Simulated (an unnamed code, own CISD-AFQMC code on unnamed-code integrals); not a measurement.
CH3ClSi, SMILES `[SiH3][C]Cl` (lower triplet) (charge 0, multiplicity 3). This triplet lies 0.35 eV below the relaxed singlet at the level frozen-core CCSD(T)/cc-pVTZ // PBE0-D3(BJ)/def2-TZVP (unnamed code).

Cartesian coordinates (Å):
```xyz
6

Si    -0.5937     0.0032    -0.0236
C      1.1619    -0.4618    -0.2262
Cl     2.6524     0.1028     0.1751
H     -1.4022    -1.0470    -0.6868
H     -0.9540     0.0802     1.4188
H     -0.8644     1.3226    -0.6574
```
Charge 0, spin multiplicity 3.

Frozen-core correlation energies in cc-pVDZ at a geometry from PBE0-D3(BJ)/def2-TZVP, on an HF energy of -787.95773 Ha (<S^2> = 2.03). Wave-function levels are from the unnamed code, the walk from an own CISD-AFQMC code on the unnamed code integrals (time step 0.005/Ha, trial state from CCSD amplitudes, largest double 0.02).

```
level    correlation energy (mHa)
-------  ------------------------
MP2                        -321.4
CCSD                       -369.8
CCSD(T)                    -379.4
```

Problem. What correlation energy does phaseless AFQMC give, and where does it lie among these levels?

Solution. -381.1 ± 0.3 mHa (one standard error). AFQMC minus each level: MP2 -59.7 mHa, CCSD -11.3 mHa, CCSD(T) -1.7 mHa.
